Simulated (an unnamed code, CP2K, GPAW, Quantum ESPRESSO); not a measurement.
## One structure in several programs: Hf2Al3Au (P1, 6 atoms in the cell)

Self-consistent single point.

```
Hf2Al3Au
1.0
    2.64712     1.52832     4.24390
   -2.64712     1.52832     4.24390
    0.00000    -3.05663     4.24390
Hf Al Au
2 3 1
Cartesian
 -0.04157  -0.06152   4.79011
  0.06318  -0.00796   7.84133
  1.31374   0.77766   2.16291
 -1.30000   0.81987   2.16058
 -0.06683  -1.46924   2.13289
  0.03147  -0.05881   0.00974
```

Shared settings, as the unnamed code writes them: kpoints.mp_grid.grid = 4 4 4; scf.occupations.method = fermi_dirac; scf.occupations.width = 0.0073 Ry. Potentials and cutoffs stand in the table.

```tsv
code	model	pressure (GPa)	largest force (eV/Å)	cutoff
unnamed code	PBEsol, PAW files made with PBE	-0.34	0.957	default
GPAW	PBEsol, GPAW PAW datasets PBEsol (made by gpaw-setup)	0.30	0.980	550 eV
CP2K	PBEsol, GPW, DZVP-MOLOPT-SR-GTH basis, GTH-PBE potentials (GTH_POTENTIALS)	1.77	0.985	grid 500 Ry
Quantum ESPRESSO	PBEsol, GBRV 1.5 ultrasoft (PBESOL) pseudopotentials	-0.67	0.974	40 Ry
```

Size of the force on each atom (eV/Å): Sizes of forces hide their directions.

| code | Hf1 | Hf2 | Al3 | Al4 | Al5 | Au6 |
|---|---|---|---|---|---|---|
| unnamed code | 0.576 | 0.957 | 0.411 | 0.519 | 0.747 | 0.472 |
| GPAW | 0.587 | 0.980 | 0.419 | 0.533 | 0.759 | 0.484 |
| CP2K | 0.610 | 0.985 | 0.432 | 0.564 | 0.767 | 0.506 |
| Quantum ESPRESSO | 0.581 | 0.974 | 0.414 | 0.523 | 0.749 | 0.470 |

On the unnamed code's run: spin-orbit coupling is off.

The spread over the programs that give each value: pressure within 2.44 GPa; largest force within 0.028 eV/Å.

CP2K uses small atom-centred bases, whose incompleteness enters pressures, forces and empty levels differently from a plane-wave cutoff. The unnamed code's pressure is given at a fixed set of plane waves, as the other plane-wave codes print theirs; with its correction for the finite basis it is -0.30 GPa. In the pressure, CP2K (by 2.11) lies more than 1 GPa from the median of the plane-wave programs.

The starting cell comes from a database of computed structures (which also holds hypothetical and non-ambient phases and stackings), without a prior relaxation at this level. Its atoms were displaced at random from the sites of space group no. 166.

Left out of this page: Elk (not drawn, or without a comparable value).

Keys are those of the unnamed code.
